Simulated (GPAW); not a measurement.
# Ti K ELNES/XANES of rock-salt (TiN)₁₋ₓ(TiC)ₓ at x = 0.75 from DFT, part 2 of 3

What does the Ti K edge look like in rock-salt (TiN)₁₋ₓ(TiC)ₓ at x = 0.75?

GPAW 26.7.0; X-ray absorption from dipole matrix elements to empty bands, plane-wave PAW PBE.

So far. Step 3 (The field without a hole): The mesh shows no gap, so the system is treated as a metal and the core electron is put at the Fermi level (neutral cell).

### Step 5. Spectrum with XCH, Ti atom 1

The holes are 6.1 Å apart. In GPAW the data set carries the hole's charge, so charge=0 means a charged cell and charge=-1 a neutral one. The excited electron is kept in the cell, where it fills the lowest empty states and screens the hole. After the field has converged, empty bands are computed with the density fixed and the dipole matrix elements are summed.

The absorber has 1 N at 2.15 Å and 5 C at 2.15 Å (octahedral).

The input, xas.py:

```python
import numpy as np
from ase import Atoms
from ase.parallel import parprint, paropen
from gpaw import GPAW, PW, FermiDirac, Mixer, MixerDif, setup_paths
from gpaw.test import gen
setup_paths.insert(0, '.')
gen('Ti', name='fch1s', xcname='PBE', corehole=(1, 0, 1), write_xml=True)
from gpaw.mpi import world
world.barrier()

atoms = Atoms('TiCTiCTiCTiNTiCTiCTiNTiC',
    cell=[[0, 4.306, 4.306],
     [4.306, 0, 4.306],
     [4.306, 4.306, 0]],
    scaled_positions=[[0.0005151, 0.9999194, 0.0005994],
     [0.7499544, 0.2502067, 0.2502343],
     [0.9998718, 0.001118, 0.5002637],
     [0.7501374, 0.250454, 0.7501061],
     [0.0001472, 0.5002232, 0.9999353],
     [0.7499987, 0.7504502, 0.250026],
     [0.9998392, 0.4992348, 0.5002425],
     [0.7500113, 0.750372, 0.7501834],
     [0.5004036, 0.0016593, 0.9998778],
     [0.2500726, 0.2503039, 0.2501897],
     [0.5003809, 0.0001844, 0.5000865],
     [0.24989, 0.2503437, 0.7502019],
     [0.5000242, 0.4993611, 0.9998956],
     [0.2501086, 0.7505779, 0.2499367],
     [0.4995715, 0.5007571, 0.4997478],
     [0.2498511, 0.7504766, 0.7502742]],
    pbc=True)
atoms.calc = calc = GPAW(legacy_gpaw=True, mode=PW(500, force_complex_dtype=True), xc='PBE', setups={0: 'fch1s'},
    kpts={'size': (5, 5, 5), 'gamma': True}, occupations=FermiDirac(0.1),
    charge=-1, mixer=Mixer(0.1, 5, 50), maxiter=150,
    convergence={'density': 0.0001, 'eigenstates': 1e-6}, txt='scf.txt')
energy = atoms.get_potential_energy() + calc.get_reference_energy()
ef = calc.get_fermi_level()
out = dict(energy=energy, fermi=ef, forces=atoms.get_forces().tolist())
parprint(f'all-electron energy {energy:.4f} eV, Fermi level {ef:.4f} eV')
ev = np.array([[calc.get_eigenvalues(k, s) for k in range(len(calc.get_ibz_k_points()))] for s in range(calc.get_number_of_spins())])
out['homo'], out['lumo'], out['counts'] = ev[ev < ef].max(), ev[ev > ef].min(), sorted(set((ev < ef).sum((0, 2)).tolist()))
out['filled'] = (ev[:, 0] < ef).sum(1).tolist()

from ase.units import Ha
from gpaw.xas import dipole_matrix_elements
nb = int(calc.get_number_of_electrons() / 2) + 124
top, nb = nb, nb + 8 + nb // 12
nscf = calc.fixed_density(kpts={'size': (6, 6, 6), 'gamma': True}, nbands=nb,
    convergence={'bands': top, 'eigenstates': 5e-3}, maxiter=60, txt='nscf.txt')
cell = atoms.cell.array
ops = [cell.T @ U.T @ np.linalg.inv(cell.T) for U in nscf.wfs.kd.symmetry.op_scc]
E = np.arange(-6, 30, 0.1)
fwhm = np.interp(E, [4, 25], [0.94, 3.5])
Y, X, zero, highest = 0, 0, 1e9, 1e9
for spin in range(nscf.get_number_of_spins()):
    wfs = nscf.wfs
    mine = wfs.bd.get_slice()  # this rank's bands
    A = dipole_matrix_elements(wfs.setups[0])
    eps = np.zeros((wfs.kd.nibzkpts, nb))
    d = np.zeros((3, A.shape[1], wfs.kd.nibzkpts, nb), complex)
    for kpt in wfs.kpt_u:
        if kpt.s == spin and 0 in kpt.P_ani:
            eps[kpt.k, mine] = kpt.eps_n * Ha
            d[:, :, kpt.k, mine] = (kpt.weight * wfs.nspins / 2) ** 0.5 * np.inner(A, kpt.P_ani[0])
    world.sum(eps)
    world.sum(d)
    T = np.einsum('amkn,bmkn->abkn', d, d.conj()).real
    T = sum(np.einsum('ai,ijkn,bj->abkn', R, T, R) for R in ops) / len(ops)
    empty = eps > ef
    zero, highest = min(zero, eps[empty].min()), min(highest, eps[:, top - 1].min())
    lines = [(eps, T, empty)] if spin == 0 else lines + [(eps, T, empty)]
for eps, T, empty in lines:
    f = np.einsum('aakn->akn', T).reshape(3, -1)
    x = eps.ravel() - zero
    w = np.interp(x, E, fwhm) / 2.35482
    g = np.exp(-0.5 * ((E[:, None] - x) / w) ** 2) / (w * (2 * np.pi) ** 0.5)
    Y = Y + (f * empty.ravel()) @ g.T
    X = X + (f * ~empty.ravel()) @ g.T
out.update(E=E.round(2).tolist(), xas=Y.tolist(), xes=X.tolist(), zero=zero, valid=highest - zero, nk=len(eps), nb=nb)
for i in range(0, len(E), 10):
    parprint(f'{E[i]:7.2f}', *(f'{v:10.3e}' for v in Y[:, i]))
import json
with paropen('out.json', 'w') as f:
    json.dump(out, f)
```

The run is started by

```sh
OMP_NUM_THREADS=1 mpirun -n 4 gpaw python xas.py
```

Numbers of over 12 decimals in the logs are rounded to 6 here.

The log of the run:

```text
Input parameters:
  charge: -1
  convergence: {density: 0.0001,
                eigenstates: 1e-06}
  kpts: {gamma: True,
         size: (5, 5, 5)}
  maxiter: 150
  mixer: {backend: pulay,
          beta: 0.1,
          method: separate,
          nmaxold: 5,
          weight: 50}
  mode: {ecut: 500.0,
         force_complex_dtype: True,
         name: pw}
  occupations: {fixmagmom: False,
                name: fermi-dirac,
                width: 0.1}
  setups: {0: fch1s}
  xc: PBE

Initialize ...

[... PAW data sets ...]

Reference energy: -189925.738109  # eV

Spin-paired calculation

[... convergence settings ...]
Symmetries present (total): 1
  [... symmetry matrices ...]

125 k-points: 5 x 5 x 5 Monkhorst-Pack grid
63 k-points in the irreducible part of the Brillouin zone
       k-points in crystal coordinates                weights
   0:     0.00000000    0.00000000    0.00000000          1/125
   1:     0.00000000    0.00000000    0.20000000          2/125
   2:     0.00000000    0.00000000    0.40000000          2/125
   3:     0.00000000    0.20000000   -0.40000000          2/125
   4:     0.00000000    0.20000000   -0.20000000          2/125
   5:     0.00000000    0.20000000    0.00000000          2/125
   6:     0.00000000    0.20000000    0.20000000          2/125
   7:     0.00000000    0.20000000    0.40000000          2/125
   8:     0.00000000    0.40000000   -0.40000000          2/125
   9:     0.00000000    0.40000000   -0.20000000          2/125
          ...
  62:     0.40000000    0.40000000    0.40000000          2/125

Wave functions: Plane wave expansion
  Cutoff energy: 500.000 eV
  Number of coefficients (min, max): 4015, 4079
  Pulay-stress correction: 0.000000 eV/Ang^3 (de/decut=0.000000)
  Using FFTW library
  Wavefunction extrapolation:
    Improved wavefunction reuse through dual PAW basis

Occupation numbers: Fermi-Dirac:
  width: 0.1000  # eV

Eigensolver
   Davidson(niter=2)

Densities:
  Coarse grid: 32*32*32 grid
  Fine grid: 64*64*64 grid
  Total Charge: 0.000000

Density mixing:
  Method: separate
  Backend: pulay
  Linear mixing parameter: 0.1
  old densities: 5
  Width of damping distribution: 1.1
  Damping of long wavelength oscillations: 50

[... Hamiltonian set-up ...]
Number of atoms: 16
Number of atomic orbitals: 136
Number of bands in calculation: 83
Number of valence electrons: 131
Bands to converge: occupied

... initialized

Initializing position-dependent things.

Density initialized from atomic densities
Creating initial wave functions:
  83 bands from LCAO basis set

                Ti   N
               C
           Ti   C    Ti
         C     Ti   C

             N  Ti
         Ti Ti C    Ti
        C

Atomic positions and initial magnetic moments

Positions:
   0 Ti     4.308234    0.004799    4.307871    ( 0.0000,  0.0000,  0.0000)
   1 C      2.154899    4.306813    4.306694    ( 0.0000,  0.0000,  0.0000)
   2 Ti     2.158950    6.459583    4.310262    ( 0.0000,  0.0000,  0.0000)
   3 C      4.308412    6.460049    4.308547    ( 0.0000,  0.0000,  0.0000)
   4 Ti     6.459683    4.306355    2.154595    ( 0.0000,  0.0000,  0.0000)
   5 C      4.308051    4.306106    6.460933    ( 0.0000,  0.0000,  0.0000)
   6 Ti     4.303749    6.459352    6.455013    ( 0.0000,  0.0000,  0.0000)
[...]
13 N      4.308216    2.153195    4.308956    ( 0.0000,  0.0000,  0.0000)
  14 Ti     4.308174    4.303069    4.307415    ( 0.0000,  0.0000,  0.0000)
  15 C      6.462233    4.306540    4.307411    ( 0.0000,  0.0000,  0.0000)

Unit cell:
           periodic     x           y           z      points  spacing
  1. axis:    yes    0.000000    4.306000    4.306000    32     0.1554
  2. axis:    yes    4.306000    0.000000    4.306000    32     0.1554
  3. axis:    yes    4.306000    4.306000    0.000000    32     0.1554

  Lengths:   6.089604   6.089604   6.089604
  Angles:   60.000000  60.000000  60.000000

Effective grid spacing dv^(1/3) = 0.1695

iter:   1  -182.240076
iter:   2  -161.464139   -0.16  -0.91
iter:   3  -156.607006   -0.37  -1.03
iter:   4  -152.962953   +0.20  -1.13
iter:   5  -154.551175   -0.15  -1.50
iter:   6  -156.751186   -0.40  -1.62
iter:   7  -155.703709   -0.74  -1.52
iter:   8  -154.098393   -0.94  -1.53
iter:   9  -153.236307   -1.13  -1.68
iter:  10  -153.211775   -1.31  -2.02
iter:  11  -153.223652c  -1.95  -2.22
iter:  12  -153.219704c  -2.14  -2.41
iter:  13  -153.221866c  -2.76  -2.71
iter:  14  -153.221195c  -3.70  -2.98
iter:  15  -153.220907c  -3.78  -3.15
iter:  16  -153.220916c  -4.50  -3.58
iter:  17  -153.220768c  -5.07  -3.73
iter:  18  -153.220788c  -5.42  -3.96
iter:  19  -153.220796c  -5.79  -4.07c
iter:  20  -153.220797c  -6.32c -4.15c

Converged after 20 iterations.

Dipole moment: (-0.297856, -0.064102, -0.308158) |e|*Ang

Energy contributions relative to reference atoms: (reference = -189925.738109)

Kinetic:       +136.454314
Potential:     -146.196662
External:        +0.000000
XC:            -143.244163
Entropy (-ST):   -0.187134
Local:           -0.140719
SIC:             +0.000000
--------------------------
Free energy:   -153.314364
Extrapolated:  -153.220797

Showing only first 2 kpts
 Kpt  Band  Eigenvalues  Occupancy
  0    63     10.37830    1.99076
  0    64     10.82673    1.41697
  0    65     10.83785    1.37002
  0    66     10.83818    1.36856

  1    63     10.10278    1.99941
  1    64     10.17835    1.99874
  1    65     10.42265    1.98563
[...]
Fermi level: 10.91554

No gap
No difference between direct/indirect transitions

Forces in eV/Ang:
  0 Ti   -0.00293   -0.43621    0.00092
  1 C    -0.43435   -0.01105    0.01464
  2 Ti   -0.03983    0.02982    0.04073
  3 C    -0.00824    0.43962   -0.00882
  4 Ti    0.02528   -0.02566   -0.00739
  5 C    -0.00458    0.00276    0.43165
  6 Ti   -0.01845    0.02953    0.05851
[...]
13 N    -0.00293   -0.16586   -0.01723
 14 Ti   -0.00349    0.07022    0.00648
 15 C     0.41472   -0.00695    0.00223
Scalar-relativistic atomic PBE calculation for Ti (Titanium, Z=22)
Core hole in 1s state (1s occupation: 1.0)
600 radial gridpoints.
|------------------------------------------------|
|------------------------------------------------|
[... the atom generator's iteration count ...]

Energy contributions:
-------------------------
Kinetic:     +674.447474
XC:           -35.419629
Potential:  -1308.910167
-------------------------
Total:       -669.882321

state      eigenvalue         ekin         rmax
-----------------------------------------------
1s^1.0 :  -188.328446   241.595575        0.045
2s^2.0 :   -22.066272    44.136720        0.261
2p^6.0 :   -19.008306    43.727640        0.209
3s^2.0 :    -2.998602     9.442615        0.829
3p^6.0 :    -2.109826     8.339293        0.841
3d^2.0 :    -0.656112     5.317940        0.856
4s^2.0 :    -0.453889     1.327875        2.530
4p^0.0 :    -0.294989     0.947178        2.971
-----------------------------------------------
(units: Bohr and Hartree)

Generating PAW setup
Kinetic energy of the core from tauc = 595.323382
Cutoffs:
rc(s)=2.400
rc(p)=2.000
rc(d)=2.000
rc(vbar)=1.800
rc(comp)=2.300
rc(nct)=2.400

Kinetic energy of the core states: 592.234858
Charge: 1.0
Core electrons: 9.0
Valence electrons: 12.0
Pseudo-core charge: 0.000000
Shape function alpha=1.890
Pseudo-electron charge 5.313599
state    eigenvalue         norm
--------------------------------
3s(2) :    -2.998602     0.216592
4s(2) :    -0.453889     1.019903
3p(6) :    -2.109826     0.333325
4p(0) :    -0.294989     0.968752
3d(2) :    -0.656112     0.420330
*d    :     0.343888
--------------------------------

Diagonalizing with gridspacing h=0.050

state   all-electron     PAW
-------------------------------
3s:      -2.998602    -2.998884
3p:      -2.109826    -2.110472
3d:      -0.656112    -0.656704
*f:                   -0.028297
-------------------------------
all-electron energy -190078.9589 eV, Fermi level 10.9155 eV
[...]
27.00  4.616e-07  4.710e-07  4.615e-07
  28.00  5.737e-07  5.631e-07  5.736e-07
  29.00  6.339e-07  6.020e-07  6.338e-07
```

It took 9.5 min on 4 MPI ranks of Intel Xeon Platinum 8223CL at 3.00GHz (Skylake/Cascade Lake), shared host; peak memory 1.1 GiB.

The Ti K spectrum, Ti atom 1, excited-electron core hole (neutral cell) (energy from the lowest empty level; intensity scaled to a mean of 1 over the first 20 eV):

| E (eV) | isotropic | ε ∥ x | ε ∥ y |
| --- | --- | --- | --- |
| -2.0 | 0.00 | 0.00 | 0.00 |
| -1.5 | 0.00 | 0.00 | 0.00 |
| -1.0 | 0.00 | 0.00 | 0.00 |
| -0.5 | 0.02 | 0.03 | 0.01 |
| 0.0 | 0.08 | 0.11 | 0.03 |
| 0.5 | 0.11 | 0.14 | 0.05 |
| 1.0 | 0.10 | 0.12 | 0.06 |
| 1.5 | 0.12 | 0.14 | 0.08 |
| 2.0 | 0.17 | 0.19 | 0.12 |
| 2.5 | 0.25 | 0.27 | 0.20 |
| 3.0 | 0.37 | 0.43 | 0.26 |
| 3.5 | 0.38 | 0.45 | 0.25 |
| 4.0 | 0.30 | 0.32 | 0.27 |
| 4.5 | 0.38 | 0.35 | 0.44 |
| 5.0 | 0.49 | 0.47 | 0.55 |
| 5.5 | 0.53 | 0.50 | 0.58 |
| 6.0 | 0.48 | 0.47 | 0.48 |
| 6.5 | 0.32 | 0.34 | 0.28 |
| 7.0 | 0.16 | 0.16 | 0.16 |
| 7.5 | 0.11 | 0.08 | 0.16 |
| 8.0 | 0.16 | 0.12 | 0.25 |
| 8.5 | 0.28 | 0.22 | 0.39 |
| 9.0 | 0.43 | 0.36 | 0.56 |
| 9.5 | 0.59 | 0.53 | 0.72 |
| 10.0 | 0.74 | 0.69 | 0.84 |
| 10.5 | 0.86 | 0.84 | 0.90 |
| 11.0 | 0.93 | 0.93 | 0.95 |
| 11.5 | 0.99 | 0.97 | 1.03 |
| 12.0 | 1.08 | 1.03 | 1.18 |
| 12.5 | 1.26 | 1.19 | 1.41 |
| 13.0 | 1.53 | 1.44 | 1.69 |
| 13.5 | 1.77 | 1.71 | 1.89 |
| 14.0 | 1.89 | 1.87 | 1.94 |
| 14.5 | 1.90 | 1.90 | 1.89 |
| 15.0 | 1.88 | 1.89 | 1.87 |
| 15.5 | 1.92 | 1.90 | 1.95 |
| 16.0 | 2.03 | 1.98 | 2.13 |
| 16.5 | 2.18 | 2.11 | 2.34 |
| 17.0 | 2.32 | 2.24 | 2.50 |
| 17.5 | 2.37 | 2.30 | 2.52 |
| 18.0 | 2.29 | 2.25 | 2.37 |
| 18.5 | 2.08 | 2.08 | 2.09 |
| 19.0 | 1.83 | 1.85 | 1.78 |
| 19.5 | 1.59 | 1.63 | 1.52 |
| 20.0 | 1.41 | 1.46 | 1.33 |
| 20.5 | 1.29 | 1.33 | 1.21 |
| 21.0 | 1.19 | 1.22 | 1.14 |
| 21.5 | 1.11 | 1.13 | 1.08 |
| 22.0 | 1.04 | 1.05 | 1.03 |
| 22.5 | 0.97 | 0.97 | 0.97 |
| 23.0 | 0.91 | 0.90 | 0.92 |
| 23.5 | 0.86 | 0.85 | 0.88 |
| 24.0 | 0.83 | 0.82 | 0.85 |
| 24.5 | 0.82 | 0.81 | 0.84 |
| 25.0 | 0.83 | 0.81 | 0.85 |
| 25.5 | 0.86 | 0.85 | 0.89 |
| 26.0 | 0.92 | 0.91 | 0.95 |
| 26.5 | 1.02 | 1.01 | 1.05 |
| 27.0 | 1.15 | 1.14 | 1.16 |
| 27.5 | 1.28 | 1.28 | 1.29 |
| 28.0 | 1.41 | 1.42 | 1.39 |
| 28.5 | 1.50 | 1.52 | 1.46 |
| 29.0 | 1.54 | 1.57 | 1.49 |
| 29.5 | 1.54 | 1.57 | 1.47 |

Main maxima below 29 eV (height): 3.3 eV (0.40), 5.5 eV (0.53) and 17.4 eV (2.37). A K edge sees empty p states. The first eV above the zero hold little dipole weight, as the lowest empty bands are of d character; the main edge, of 4p character, rises through 0.6 near 10 eV above the zero.

The total-energy difference is 4983.66 eV. One term is added: -22.82 eV, since the hole is spin-paired here and a spin-polarised one costs that much less in the free atom (computed apart). The photon energy is then 4960.84 eV. The tabulated edge of the element is 4966 eV. The functional leaves an error of a few eV in such absolute values.

### Step 6. Reference energy of the cell

The absorbing element, whose data set is made anew, changes for the next run, so it gets a reference energy of its own.

The input, scf.py:

```python
import numpy as np
from ase import Atoms
from ase.parallel import parprint, paropen
from gpaw import GPAW, PW, FermiDirac, Mixer, MixerDif, setup_paths
from gpaw.test import gen
setup_paths.insert(0, '.')
gen('N', name='nch1s', xcname='PBE', corehole=(1, 0, 0), write_xml=True)
from gpaw.mpi import world
world.barrier()

atoms = Atoms('TiCTiCTiCTiNTiCTiCTiNTiC',
    cell=[[0, 4.306, 4.306],
     [4.306, 0, 4.306],
     [4.306, 4.306, 0]],
    scaled_positions=[[0.0005151, 0.9999194, 0.0005994],
     [0.7499544, 0.2502067, 0.2502343],
     [0.9998718, 0.001118, 0.5002637],
     [0.7501374, 0.250454, 0.7501061],
     [0.0001472, 0.5002232, 0.9999353],
     [0.7499987, 0.7504502, 0.250026],
     [0.9998392, 0.4992348, 0.5002425],
     [0.7500113, 0.750372, 0.7501834],
     [0.5004036, 0.0016593, 0.9998778],
     [0.2500726, 0.2503039, 0.2501897],
     [0.5003809, 0.0001844, 0.5000865],
     [0.24989, 0.2503437, 0.7502019],
     [0.5000242, 0.4993611, 0.9998956],
     [0.2501086, 0.7505779, 0.2499367],
     [0.4995715, 0.5007571, 0.4997478],
     [0.2498511, 0.7504766, 0.7502742]],
    pbc=True)
atoms.calc = calc = GPAW(legacy_gpaw=True, mode=PW(500, force_complex_dtype=True), xc='PBE', setups={7: 'nch1s'},
    kpts={'size': (5, 5, 5), 'gamma': True}, occupations=FermiDirac(0.1),
    charge=0, mixer=Mixer(0.1, 5, 50), maxiter=150,
    convergence={'density': 0.0001, 'eigenstates': 1e-6}, txt='scf.txt')
energy = atoms.get_potential_energy() + calc.get_reference_energy()
ef = calc.get_fermi_level()
out = dict(energy=energy, fermi=ef, forces=atoms.get_forces().tolist())
parprint(f'all-electron energy {energy:.4f} eV, Fermi level {ef:.4f} eV')
ev = np.array([[calc.get_eigenvalues(k, s) for k in range(len(calc.get_ibz_k_points()))] for s in range(calc.get_number_of_spins())])
out['homo'], out['lumo'], out['counts'] = ev[ev < ef].max(), ev[ev > ef].min(), sorted(set((ev < ef).sum((0, 2)).tolist()))
out['filled'] = (ev[:, 0] < ef).sum(1).tolist()
import json
with paropen('out.json', 'w') as f:
    json.dump(out, f)
```

The run is started by

```sh
OMP_NUM_THREADS=1 mpirun -n 4 gpaw python scf.py
```

The log of the run:

```text
Input parameters:
  convergence: {density: 0.0001,
                eigenstates: 1e-06}
  kpts: {gamma: True,
         size: (5, 5, 5)}
  maxiter: 150
  mixer: {backend: pulay,
          beta: 0.1,
          method: separate,
          nmaxold: 5,
          weight: 50}
  mode: {ecut: 500.0,
         force_complex_dtype: True,
         name: pw}
  occupations: {fixmagmom: False,
                name: fermi-dirac,
[...]
2s(2) :    -0.682897     1.073459
*s    :     0.317103
2p(3) :    -0.260504     0.953429
*p    :     0.739496
*d    :     0.000000
--------------------------------

Diagonalizing with gridspacing h=0.050

state   all-electron     PAW
-------------------------------
2s:      -0.682897    -0.683965
2p:      -0.260504    -0.262602
*d:                    0.047814
*f:                    0.075943
-------------------------------
all-electron energy -195062.6187 eV, Fermi level 10.9337 eV
[key lines of the parts left out:]
Converged after 26 iterations.
Dipole moment: (-0.303636, -0.076989, -0.313553) |e|*Ang
Free energy:   -141.354000
Fermi level: 10.93373
```

Run time: 3.7 min. Hardware: 4 MPI ranks; peak memory 0.46 GiB.

Reference energy: -195062.619 eV with the cores included.

(Part 2 of 3 ends here.)

[Banner, clock and machine lines of the logs are left out without a mark of their own.]

[Logs are printed without paths, hosts, clocks, repeated set-up lines and the standing remarks that a program may print on its own settings, such as how far it seeks lower states.]

[Hosts, paths, dates, database ids (printed as entryN), source tags and the programs' standing remarks are cut or masked in the printed files.]

[Lists of maxima count a maximum above −3 eV only where it reaches 4 % of the highest in the window and stands out from its surroundings by 2 % of it (1.5 % where it reaches 55 %); shoulders and weaker maxima are passed over, and of the rest the first, up to two pre-edge ones and the few strongest are named.]
